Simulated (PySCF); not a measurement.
Gas-phase reaction: H₂Se + 3 SiH₂ = SiSe + 2 SiH₄

Energies from PySCF, thermal terms from the rigid-rotor harmonic-oscillator model, ideal gas at 1 bar. † marks an energy on the PBE0/def2-TZVP geometry and frequencies; other levels use their own. All species are closed-shell singlets. Se: all electrons, no relativistic terms.

ωB97M-V/def2-TZVP† gives ΔH°(298 K) = -598 kJ.

Question: What do BLYP/def2-TZVP†, PBE0/def2-TZVP, r2SCAN/def2-TZVP† give?

Answer: BLYP/def2-TZVP†: -589 kJ; PBE0/def2-TZVP: -625 kJ; r2SCAN/def2-TZVP†: -657 kJ. For scale, ΔH°(298 K) is -598 kJ at this level, -616 kJ at ωB97X-V/def2-TZVP†, and runs from -657 to -570 kJ over the 20 levels computed.
